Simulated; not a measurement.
# 1T-TiSTe bilayer (like faces together) in a perpendicular field, part 2 of 3

Aim: how the 1T-TiSTe bilayer (like faces together) screens a field along its normal, and what the field does to its bands. A positive field points along +c.

Plane-wave DFT, PBE-D4, built-in PAW (the session's first sound run).

So far. Step 2 (Relaxation): The lattice constant a goes from 3.580 to 3.549 Å.

## 3. Single point, field 0, start network

A sawtooth potential applies the field, turning back in the middle of the vacuum. With the dipole correction the typed value is the field outside the slab. The induced dipole is small, so the SCF threshold is tight.

The cell differs from the one that the last finished run ended in (c 50.443 → 27.252 Å).

input.yaml

```yaml
crystal:
  lattice:
    - [3.5486134937, 0.0, 0.0]
    - [-1.7743067469, 3.0731894338, 0.0]
    - [0.0, 0.0, 27.2515944053]
  atoms:
    - { symbol: Te, position: [0.6666666667, 0.3333333333, 0.330255906] }
    - { symbol: Ti, position: [0.0, 0.0, 0.399991804] }
    - { symbol: S, position: [0.3333333333, 0.6666666667, 0.4450769897] }
    - { symbol: Te, position: [0.0, 0.0, 0.669744094] }
    - { symbol: Ti, position: [0.3333333333, 0.6666666667, 0.6000128436] }
    - { symbol: S, position: [0.6666666667, 0.3333333333, 0.5548740807] }
kpoints:
  mp_grid: { grid: [18, 18, 1] }
  band_path:
    path: [[0, 0, 0], [0.5, 0, 0], [0.33333333, 0.33333333, 0], [0, 0, 0]]
    npoints: 16
hamiltonian:
  xc: pbe
  dispersion: d4
scf:
  occupations: { method: fermi_dirac, width: 0.02585 }
  convergence: { dr2_threshold: 1.0e-10 }
efield:
  axis: 3
  dipole_correction: true
  ramp_position: 0.97
  ramp_width: 0.06
  amplitude: 0
output:
  dos: { projected: true, e_range: [-6, 5] }
  bader: true
  write_potential: true
  write_density: true
  volumetric_format: npy
  elf: true
```

Run with:

```
$ dft run input.yaml --threads 4 --pin off --max-ram 6144MiB --backend cpu --events-out ev --progress --plain --runs-dir out
```

Numbers of over 12 decimals in the logs are rounded to 6 here.

The log of the run:

```text
[...]
Crystal: 6 atoms, lattice volume = 297.194 Å³
Basis set: ecut = 420 eV, 5749 PW (Γ)
Bands: 41, of which v1, the nominal top of the filled ones, is band 34 counted from 1 (33 counted from 0)
Symmetry: 6 space group operations
[...]
k-points: 37 of 324 (time reversal used)
[...]
SCF iter   1: F=—  HF=-20771.363382 eV  |F-HF|=—  |Δ(HF+E_count)|=         —  Δρ=3.70e-3  dr2=4.99e-1  ethr=1.77e-3  p=-0.002 e·Å  D=-1.41e-3 V/Å  ΔV_dip=0.04 eV  dr2_dipole=3.16e-3  V_vac-E_F(+/−)=4.28/4.24 eV  ⟨swp⟩=8.2  Hψ=6522  notcnv=0
efield: sawtooth ramp at fractional position 0.9700 (set: `efield.ramp_position`, or a place that a band, a saddle search or an elastic batch's reference lends), width 0.0600; the density the first Hamiltonian is built on has a dipole p = -0.002 e·Å; the dipole correction subtracts the counter field D = -1.41e-3 V/Å, which shifts the + side's vacuum level by +0.04 eV against the − side's; the planar-averaged density in the ramp window peaks in size at 7.1e-6 e/Å³
[...]
SCF iter   2: F=—  HF=-20771.451691 eV  |F-HF|=—  |Δ(HF+E_count)|=   8.83e-2  Δρ=8.49e-3  dr2=1.73e0  ethr=7.34e-4  p=-0.003 e·Å  D=-1.97e-3 V/Å  ΔV_dip=0.05 eV  dr2_dipole=8.87e-4  V_vac-E_F(+/−)=5.27/5.22 eV  ⟨swp⟩=2.9  Hψ=2389  notcnv=0  defer=37  recentre
[...]
SCF iter  12: F=-20771.328060 eV  HF=-20771.328060 eV  |F-HF|=1.46e-11  |Δ(HF+E_count)|=  2.22e-10  Δρ=6.91e-8  dr2=2.28e-11  ethr=1.00e-12  p=-0.000 e·Å  D=-1.43e-4 V/Å  ΔV_dip=0.00 eV  dr2_dipole=4.11e-12  V_vac-E_F(+/−)=4.59/4.59 eV  ⟨swp⟩=10.5  Hψ=4176  notcnv=0
SCF 1 converged in 12 iterations: F = -20771.328060 eV  dr2 = 2.28e-11
[...]
NSCF: frozen V_eff on 49 k-points
efield: sawtooth ramp at fractional position 0.9700 (kept from the solve that this one continues, or follows in the run), width 0.0600; the density the first Hamiltonian is built on has a dipole p = -0.000 e·Å; the dipole correction subtracts the counter field D = -1.43e-4 V/Å, which shifts the + side's vacuum level by +0.00 eV against the − side's; the planar-averaged density in the ramp window peaks in size at 3.2e-6 e/Å³
[...]
SCF converged after 12 iterations
Free energy (F): -20771.328060 eV
[...]
Internal energy: -20771.322263 eV  (E = F + TS)
E sigma→0 (E₀):  -20771.325161 eV
Entropy (-TS):   -0.005798 eV (-0.966 meV/atom)
Fermi energy:    1.985915 eV
Dipole field:    D = -0.000146 V/Å  (p = -0.000239 e·Å, saw-weighted, corrected)
Work function:   Φ+ = 4.5913 eV   Φ− = 4.5873 eV
Levels:          The Fermi level and band energies are counted from a zero that moves with the ramp; work functions are not
[...]
--- Band table (eV; the first three rows and the last of 37) ---
  k-point 0: bands = [... 30 lower, 2.1904, 2.1904, 2.1991, 2.1991, 2.8434, 2.9250, 2.9250, 2.9912, ... 3 higher]
  k-point 1: bands = [... 30 lower, 2.0056, 2.0380, 2.0768, 2.1006, 2.6415, 2.6885, 3.0160, 3.0754, ... 3 higher]
  k-point 2: bands = [... 30 lower, 1.4383, 1.4891, 1.8557, 1.8871, 2.4835, 2.5071, 3.1767, 3.2278, ... 3 higher]
  k-point 36: bands = [... 30 lower, -0.6888, -0.5859, -0.3752, -0.3736, 2.8259, 2.8273, 2.9207, 2.9314, ... 3 higher]
--- Bader charges: 6 sites ---
  site symbol  charge [e]  shift [e]
     0     Te     -0.5775     0.0014
     1     Ti      1.5380     0.0009
     2      S     -0.9612     0.0005
     3     Te     -0.5782     0.0014
     4     Ti      1.5396     0.0009
     5      S     -0.9607     0.0005
  estimated error of the sums over rays = 7.3e-4 e
```

Run time: 28 s. Hardware: 4 threads of Intel Xeon Platinum 8488C (Sapphire Rapids), shared host; peak memory 0.96 GiB.

Reading the cycles: dr2 is the Hartree energy of the density residual (eV), the measure of convergence; HF is the Harris–Foulkes estimate of the energy, which meets the free energy F at convergence.

This step gave:

* energy at zero smearing: -20771.3252 eV
* work function, upper face: 4.591 eV
* dipole along the normal: -2.39e-4 e·Å

Running mean over a fixed 2.7 Å (it still follows the layers) of the planar mean; the ramp of the sawtooth is left out. The electron's electrostatic potential energy less the Fermi level by z:

z (Å), electron's electrostatic potential energy less the Fermi level (eV) and a bar from the least value:
```
      3.5       4.59 ##############################
      4.0       4.59 ##############################
      4.5       4.59 ##############################
      5.0       4.58 ##############################
      5.5       4.57 ##############################
      6.0       4.50 ##############################
      6.5       4.24 #############################
      7.0       3.26 ###########################
      7.5       1.99 #######################
      8.0       1.04 #####################
      8.5      -0.50 #################
      9.0      -1.93 #############
      9.5      -3.54 #########
     10.0      -4.65 ######
     10.5      -6.09 ##
     11.0      -6.82 
     11.5      -6.68 
     12.0      -5.06 #####
     12.5      -2.66 ###########
     13.0      -0.54 #################
     13.5       0.46 ###################
     14.0       0.16 ##################
     14.5      -1.52 ##############
     15.0      -3.86 ########
     15.5      -6.03 ##
     16.0      -6.85 
     16.5      -6.59 #
     17.0      -5.32 ####
     17.5      -4.12 #######
     18.0      -2.76 ###########
     18.5      -1.20 ###############
     19.0       0.29 ###################
     19.5       1.57 ######################
     20.0       2.54 #########################
     20.5       3.88 ############################
     21.0       4.42 ##############################
     21.5       4.55 ##############################
     22.0       4.58 ##############################
     22.5       4.59 ##############################
     23.0       4.59 ##############################
     23.5       4.59 ##############################
     24.0       4.59 ##############################
```

The density of states has structure finer than the step of the table below, so its rows give means over 0.25 eV, whole bins alone (the curve runs from -6 to 1.94 eV). Peaks (eV: height): -4.540: 16.0, -3.660: 18.3, -3.050: 22.0, -2.250: 13.3, -1.700: 10.2, 1.170: 35.9, 1.310: 26.2.

Table of density of states by energy, zero at the Fermi level; means over each step:

| energy (eV) | density of states (states/eV a cell) |
| --- | --- |
| -5.75 | 0.00106 |
| -5.50 | 1.28 |
| -5.25 | 2.61 |
| -5.00 | 3.91 |
| -4.75 | 5.68 |
| -4.50 | 8.57 |
| -4.25 | 5.38 |
| -4.00 | 2.08 |
| -3.75 | 4.68 |
| -3.50 | 6.36 |
| -3.25 | 8.80 |
| -3.00 | 9.69 |
| -2.75 | 1.42 |
| -2.50 | 2.08 |
| -2.25 | 7.15 |
| -2.00 | 6.01 |
| -1.75 | 5.98 |
| -1.50 | 3.22 |
| -1.25 | 2.27 |
| -1.00 | 3.13 |
| -0.75 | 2.18 |
| -0.50 | 1.39 |
| -0.25 | 1.02 |
| 0.00 | 2.89 |
| 0.25 | 6.83 |
| 0.50 | 5.99 |
| 0.75 | 1.14 |
| 1.00 | 8.45 |
| 1.25 | 18.2 |
| 1.50 | 4.43 |
| 1.75 | 0.800 |

Projected DOS per atom over height of the atomic layer and energy from the Fermi level. Layers: Te Ti S S Ti Te from below.

Values in states/eV, 22 rows by 6 columns, each cell a mean:
```
0.06 0.10 0.04 0.04 0.10 0.06
0.65 3.07 0.28 0.29 3.19 0.66
1.05 5.18 0.38 0.37 5.07 1.04
0.10 0.58 0.06 0.06 0.59 0.10
0.34 2.89 0.34 0.34 2.86 0.33
0.11 1.11 0.18 0.18 1.13 0.11
0.17 0.37 0.03 0.03 0.37 0.17
0.48 0.49 0.07 0.07 0.49 0.49
0.77 0.46 0.12 0.12 0.46 0.76
0.90 0.38 0.23 0.23 0.36 0.88
1.67 0.48 0.74 0.76 0.47 1.72
2.06 0.60 0.63 0.62 0.60 2.06
0.50 0.21 0.34 0.38 0.22 0.53
0.65 0.79 1.28 1.60 0.78 0.52
0.72 1.43 2.79 2.45 1.39 0.86
0.67 0.65 1.55 1.53 0.69 0.61
0.48 0.26 0.52 0.56 0.28 0.48
1.54 0.63 1.38 1.34 0.62 1.47
0.50 0.54 1.61 1.63 0.55 0.62
0.38 0.41 0.91 0.87 0.40 0.35
0.24 0.20 0.31 0.30 0.20 0.23
0.00 0.00 0.00 0.00 0.00 0.00
```
Columns: height of the atomic layer (Å) from 9 to 18.3 (not evenly spaced); rows upwards: energy from the Fermi level (eV) from -5.96 to 1.96.

The electronic bands at the labelled points (eV, zero at the Fermi level):

| point | band 31 | band 32 | band 33 | band 34 | band 35 | band 36 | band 37 | band 38 |
| --- | --- | --- | --- | --- | --- | --- | --- | --- |
| Γ | 0.20 | 0.20 | 0.21 | 0.21 | 0.86 | 0.94 | 0.94 | 1.01 |
| halfway | -1.72 | -1.57 | -0.62 | -0.60 | 0.20 | 0.21 | 1.16 | 1.21 |
| M | -2.25 | -2.22 | -0.89 | -0.86 | -0.05 | -0.03 | 1.15 | 1.16 |
| halfway | -2.32 | -2.31 | -2.14 | -2.08 | 0.44 | 0.45 | 1.14 | 1.15 |
| K | -2.67 | -2.57 | -2.36 | -2.36 | 0.84 | 0.84 | 0.93 | 0.95 |
| halfway | -1.69 | -1.62 | -1.38 | -1.37 | 0.34 | 0.43 | 0.94 | 0.98 |
| Γ | 0.20 | 0.20 | 0.21 | 0.21 | 0.86 | 0.94 | 0.94 | 1.01 |

ELF in the ca plane at fractional y = 0.000, with atoms of Ti and Te within 0.2 Å of it. It is the smooth field of the valence electrons, not physical close to the nuclei.

Values, 5 rows by 16 columns, each cell a mean:
```
0.00 0.00 0.00 0.01 0.09 0.28 0.26 0.48 0.24 0.11 0.02 0.13 0.14 0.48 0.27 0.46
0.00 0.00 0.01 0.10 0.47 0.56 0.49 0.19 0.56 0.45 0.15 0.63 0.33 0.26 0.54 0.54
0.00 0.00 0.01 0.19 0.64 0.55 0.55 0.33 0.74 0.57 0.22 0.79 0.39 0.11 0.36 0.23
0.00 0.00 0.00 0.07 0.35 0.52 0.42 0.24 0.42 0.35 0.10 0.49 0.28 0.34 0.52 0.60
0.00 0.00 0.00 0.01 0.05 0.19 0.23 0.42 0.24 0.06 0.01 0.06 0.11 0.50 0.18 0.39
```
Columns run along c (16.0 Å, from fractional 0.13 to 0.72 of the cell), rows up along a (3.5 Å). Atoms in or near the plane, at fractional coordinates: Ti at (0.40, 0.00), Te at (0.67, 0.00).

Valence density in the ca plane at fractional y = 0.000, with atoms of Ti and Te within 0.2 Å of it. It is the smooth field of the valence electrons, not physical close to the nuclei.

Ten steps, logarithmic in the rise over the least value, from '0' (0 e/Å³) to '9' (14 e/Å³), each cell a mean:
```
00000000000000011137886210000000000112479963
00000000000001111224553211000001111112346542
00000000000001222221222221100011222111223221
00000000000012232221112222100112332211111110
00000000000012233221112222100122333221111110
00000000000011222221112221100012222211222211
00000000000001122222332211000001111112234432
00000000000000111136775210000000011112368753
00000000000000011147986210000000000112489973
```
Columns run along c (16.0 Å, from fractional 0.13 to 0.72 of the cell), rows up along a (3.5 Å). Atoms in or near the plane, at fractional coordinates: Ti at (0.40, 0.00), Te at (0.67, 0.00).

Electrostatic potential energy in the ca plane at fractional y = 0.000, with atoms of Ti and Te within 0.2 Å of it. With pseudopotentials it is smooth inside the atoms' cores, unlike the true potential.

Values in eV, 5 rows by 16 columns, each cell a mean:
```
  7   7   7   7   7   6   5   3 -16 -22   1   6   6   5   3  -7
  7   7   7   7   7   6   2  -2  -1  -3   2   6   5   1  -1   0
  7   7   7   7   7   6  -1  -8   2   2   0   5   4  -2  -5   1
  7   7   7   7   7   6   3   0  -5  -8   2   6   6   3   0  -3
  7   7   7   7   7   6   5   3 -18 -24   0   6   6   5   4  -7
```
Columns run along c (16.0 Å, from fractional 0.07 to 0.66 of the cell; values clipped at the 3rd and 97th percentile), rows up along a (3.5 Å). Atoms in or near the plane, at fractional coordinates: Ti at (0.40, 0.00).

The work function of the upper face is 4.59 eV.

## 4. Single point, field 0.1 V/Å

Changes to input.yaml since step 3:

```diff
@@ -26,8 +26,6 @@
   dipole_correction: true
-  ramp_position: 0.97
-  ramp_width: 0.06
-  amplitude: 0
+  ramp_position: 0.9662
+  ramp_width: 0.0675
+  amplitude: 0.1
 output:
-  dos: { projected: true, e_range: [-6, 5] }
-  bader: true
   write_potential: true
@@ -35,2 +33 @@
   volumetric_format: npy
-  elf: true
```

The log of the run:

```text
[...]
Crystal: 6 atoms, lattice volume = 297.194 Å³
Basis set: ecut = 420 eV, 5749 PW (Γ)
Bands: 41, of which v1, the nominal top of the filled ones, is band 34 counted from 1 (33 counted from 0)
Symmetry: 6 space group operations
[...]
k-points: 37 of 324 (time reversal used)
[...]
k-point 0: bands = [... 30 lower, 2.1869, 2.1869, 2.2020, 2.2020, 2.8432, 2.9234, 2.9234, 2.9922, ... 3 higher]
  k-point 1: bands = [... 30 lower, 2.0037, 2.0391, 2.0747, 2.1021, 2.6407, 2.6885, 3.0143, 3.0764, ... 3 higher]
  k-point 2: bands = [... 30 lower, 1.4363, 1.4904, 1.8536, 1.8886, 2.4824, 2.5077, 3.1750, 3.2289, ... 3 higher]
  k-point 36: bands = [... 30 lower, -0.6848, -0.5894, -0.3900, -0.3591, 2.8218, 2.8299, 2.9142, 2.9375, ... 3 higher]
[key lines of the parts left out:]
SCF converged after 14 iterations
Free energy (F): -20771.331597 eV
Fermi energy:    1.985437 eV
Dipole field:    D = 0.043209 V/Å  (p = 0.070967 e·Å, saw-weighted, corrected)
```

Wall time 17 s (4 threads); peak memory 0.92 GiB.

The dipole is 0.0710 e·Å.

## 5. Single point, field -0.1 V/Å

Changes to input.yaml since step 4:

```diff
@@ -28,3 +28,3 @@
   ramp_width: 0.0675
-  amplitude: 0.1
+  amplitude: -0.1
 output:
```

The log of the run:

```text
[...]
Crystal: 6 atoms, lattice volume = 297.194 Å³
Basis set: ecut = 420 eV, 5749 PW (Γ)
Bands: 41, of which v1, the nominal top of the filled ones, is band 34 counted from 1 (33 counted from 0)
Symmetry: 6 space group operations
[...]
k-points: 37 of 324 (time reversal used)
[...]
k-point 0: bands = [... 30 lower, 2.1906, 2.1906, 2.1979, 2.1979, 2.8428, 2.9241, 2.9241, 2.9911, ... 3 higher]
  k-point 1: bands = [... 30 lower, 2.0051, 2.0374, 2.0765, 2.0999, 2.6402, 2.6887, 3.0152, 3.0752, ... 3 higher]
  k-point 2: bands = [... 30 lower, 1.4377, 1.4886, 1.8552, 1.8866, 2.4822, 2.5075, 3.1759, 3.2277, ... 3 higher]
  k-point 36: bands = [... 30 lower, -0.6936, -0.5833, -0.3888, -0.3611, 2.8238, 2.8291, 2.9247, 2.9263, ... 3 higher]
[key lines of the parts left out:]
SCF converged after 14 iterations
Free energy (F): -20771.331644 eV
Fermi energy:    1.985442 eV
Dipole field:    D = -0.043501 V/Å  (p = -0.071446 e·Å, saw-weighted, corrected)
```

Elapsed: 16 s, on 4 threads; peak memory 0.92 GiB; 62 s of CPU time.

The dipole is -0.0714 e·Å.

## 6. Single point, field 0.2 V/Å

Changes to input.yaml since step 5:

```diff
@@ -28,3 +28,3 @@
   ramp_width: 0.0675
-  amplitude: -0.1
+  amplitude: 0.2
 output:
```

The log of the run:

```text
[...]
Crystal: 6 atoms, lattice volume = 297.194 Å³
Basis set: ecut = 420 eV, 5749 PW (Γ)
Bands: 41, of which v1, the nominal top of the filled ones, is band 34 counted from 1 (33 counted from 0)
Symmetry: 6 space group operations
[...]
k-points: 37 of 324 (time reversal used)
[...]
k-point 0: bands = [... 30 lower, 2.1820, 2.1820, 2.2046, 2.2046, 2.8420, 2.9194, 2.9194, 2.9938, ... 3 higher]
  k-point 1: bands = [... 30 lower, 2.0000, 2.0406, 2.0706, 2.1039, 2.6381, 2.6887, 3.0104, 3.0780, ... 3 higher]
  k-point 2: bands = [... 30 lower, 1.4321, 1.4923, 1.8494, 1.8905, 2.4789, 2.5088, 3.1710, 3.2306, ... 3 higher]
  k-point 36: bands = [... 30 lower, -0.6818, -0.5936, -0.4055, -0.3454, 2.8168, 2.8315, 2.9068, 2.9427, ... 3 higher]
[key lines of the parts left out:]
SCF converged after 14 iterations
Free energy (F): -20771.342254 eV
Fermi energy:    1.984016 eV
Dipole field:    D = 0.086571 V/Å  (p = 0.142185 e·Å, saw-weighted, corrected)
```

Wall time 16 s (4 threads); peak memory 0.92 GiB; 60 s of CPU time.

The dipole is 0.142 e·Å.

## 7. Single point, field -0.2 V/Å

Changes to input.yaml since step 6:

```diff
@@ -28,3 +28,3 @@
   ramp_width: 0.0675
-  amplitude: 0.2
+  amplitude: -0.2
 output:
```

The log of the run:

```text
[...]
Crystal: 6 atoms, lattice volume = 297.194 Å³
Basis set: ecut = 420 eV, 5749 PW (Γ)
Bands: 41, of which v1, the nominal top of the filled ones, is band 34 counted from 1 (33 counted from 0)
Symmetry: 6 space group operations
[...]
k-points: 37 of 324 (time reversal used)
[...]
k-point 0: bands = [... 30 lower, 2.1865, 2.1865, 2.1993, 2.1993, 2.8412, 2.9208, 2.9208, 2.9917, ... 3 higher]
  k-point 1: bands = [... 30 lower, 2.0025, 2.0374, 2.0737, 2.1001, 2.6372, 2.6891, 3.0119, 3.0758, ... 3 higher]
  k-point 2: bands = [... 30 lower, 1.4347, 1.4890, 1.8522, 1.8869, 2.4785, 2.5085, 3.1727, 3.2283, ... 3 higher]
  k-point 36: bands = [... 30 lower, -0.6992, -0.5815, -0.4049, -0.3479, 2.8194, 2.8315, 2.9172, 2.9309, ... 3 higher]
[key lines of the parts left out:]
SCF converged after 14 iterations
Free energy (F): -20771.342349 eV
Fermi energy:    1.984007 eV
Dipole field:    D = -0.086863 V/Å  (p = -0.142663 e·Å, saw-weighted, corrected)
```

Run time: 15 s. Hardware: 4 threads; peak memory 0.9 GiB; 59 s of CPU time.

The dipole is -0.143 e·Å.

## 8. Single point, field 0.35 V/Å

Changes to input.yaml since step 7:

```diff
@@ -26,6 +26,8 @@
   dipole_correction: true
-  ramp_position: 0.9662
-  ramp_width: 0.0675
-  amplitude: -0.2
+  ramp_position: 0.9447
+  ramp_width: 0.1105
+  amplitude: 0.35
 output:
+  dos: { projected: true, e_range: [-6, 5] }
+  bader: true
   write_potential: true
@@ -33 +35,2 @@
   volumetric_format: npy
+  elf: true
```

The log of the run:

```text
[...]
Crystal: 6 atoms, lattice volume = 297.194 Å³
Basis set: ecut = 420 eV, 5749 PW (Γ)
Bands: 41, of which v1, the nominal top of the filled ones, is band 34 counted from 1 (33 counted from 0)
Symmetry: 6 space group operations
[...]
k-points: 37 of 324 (time reversal used)
[...]
k-point 36: bands = [... 30 lower, -0.6789, -0.6015, -0.4302, -0.3265, 2.8078, 2.8321, 2.8941, 2.9491, ... 3 higher]
--- Bader charges: 6 sites ---
  site symbol  charge [e]  shift [e]
     0     Te     -0.5970     0.0014
     1     Ti      1.5374     0.0009
     2      S     -0.9614     0.0005
     3     Te     -0.5586     0.0014
     4     Ti      1.5402     0.0009
     5      S     -0.9605     0.0005
  estimated error of the sums over rays = 6.7e-4 e
[key lines of the parts left out:]
SCF converged after 15 iterations
Free energy (F): -20771.371597 eV
Fermi energy:    1.980110 eV
Dipole field:    D = 0.151645 V/Å  (p = 0.249062 e·Å, saw-weighted, corrected)
```

Elapsed: 30 s, on 4 threads; peak memory 0.96 GiB; 2 min of CPU time.

The dipole is 0.249 e·Å.

(Part 2 of 3 ends here.)

[Logs are printed without paths, hosts, clocks, repeated set-up lines and the standing remarks that a program may print on its own settings, such as how far it seeks lower states.]

[Hosts, paths, dates, database ids (printed as entryN), source tags and the programs' standing remarks are cut or masked in the printed files.]

[Maps of the electrostatic potential energy from the program leave out the sawtooth potential of an applied field or a dipole correction, so their vacuum need not be flat; planar profiles and work functions include it.]

[The density of states shown here was stored with 400 of the rows of the run's finer table, so its peaks can read low, often by over a quarter, or be missed, and its means over a window can be off by a tenth or more.]
